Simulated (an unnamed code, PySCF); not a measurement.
Two conformers of C5H6O2 (SMILES OCc1ccco1), B3LYP-D3(BJ)/def2-TZVP minima.
Conformer 1 (charge 0, multiplicity 1):
```xyz
13

O      2.435     0.433     0.852
C      1.698    -0.275    -0.146
C      0.230    -0.094    -0.036
C     -0.695     0.594    -0.753
C     -1.954     0.393    -0.103
C     -1.705    -0.400     0.966
O     -0.380    -0.713     1.023
H      2.132     0.132     1.716
H      2.031     0.119    -1.104
H      1.945    -1.343    -0.114
H     -0.502     1.181    -1.635
H     -2.912     0.788    -0.397
H     -2.323    -0.815     1.742
```
Conformer 2 (charge 0, multiplicity 1):
```json
[
 {"atom": "O", "x (Å)": "2.2659", "y (Å)": "0.7282", "z (Å)": "-0.4548"},
 {"atom": "C", "x (Å)": "1.6097", "y (Å)": "-0.3484", "z (Å)": "0.1966"},
 {"atom": "C", "x (Å)": "0.1443", "y (Å)": "-0.1325", "z (Å)": "0.0745"},
 {"atom": "C", "x (Å)": "-0.6132", "y (Å)": "0.8471", "z (Å)": "-0.4749"},
 {"atom": "C", "x (Å)": "-1.9792", "y (Å)": "0.4648", "z (Å)": "-0.2598"},
 {"atom": "C", "x (Å)": "-1.9466", "y (Å)": "-0.7146", "z (Å)": "0.4028"},
 {"atom": "O", "x (Å)": "-0.6518", "y (Å)": "-1.0976", "z (Å)": "0.6165"},
 {"atom": "H", "x (Å)": "3.2151", "y (Å)": "0.6163", "z (Å)": "-0.3483"},
 {"atom": "H", "x (Å)": "1.8850", "y (Å)": "-0.3994", "z (Å)": "1.2587"},
 {"atom": "H", "x (Å)": "1.8758", "y (Å)": "-1.3126", "z (Å)": "-0.2572"},
 {"atom": "H", "x (Å)": "-0.2417", "y (Å)": "1.7267", "z (Å)": "-0.9697"},
 {"atom": "H", "x (Å)": "-2.8613", "y (Å)": "1.0033", "z (Å)": "-0.5621"},
 {"atom": "H", "x (Å)": "-2.7019", "y (Å)": "-1.3813", "z (Å)": "0.7777"}
]
```

No zero-point or thermal terms.

The values were computed with the unnamed code (Gaussian orbitals); PySCF for the dispersion terms.

Task: What electronic energy of conformer 2 less that of conformer 1 does PBE/def2-TZVPP give?

Result: 2.2 kcal/mol

The unnamed code is a program for electronic structure.
